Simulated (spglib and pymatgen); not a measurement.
Space group Cmcm (No. 63); a = 11.5473 Å, b = 7.7535 Å, c = 12.1851 Å, α = β = γ = 90.00°

```csv
atom,site,symmetry,x,y,z
K,8e,2..,0.2039,0.0000,0.0000
Cu,8g,..m,0.1111,0.4268,0.2500
Te,8f,m..,0.0000,0.3463,0.0664
Te,8g,..m,0.3070,0.2434,0.2500
Te,4c,m2m,0.0000,0.0249,0.7500
```

How many optical modes are there at Γ, of which symmetry, and which show in IR and Raman spectra?

Point group mmm, 18 atoms in the primitive cell, 54 modes. Γ = 8Ag + 8B1g + 5B2g + 6B3g + 4Au + 7B1u + 9B2u + 7B3u. Acoustic: B1u + B2u + B3u. IR active: 6B1u + 8B2u + 6B3u. Raman active: 8Ag + 8B1g + 5B2g + 6B3g. Silent: 4Au. (Labels as in phonopy's character tables, standard setting.)

Structure: Materials Project mp-29828, relaxed with DFT. Worked out with spglib and pymatgen to 0.01 Å.
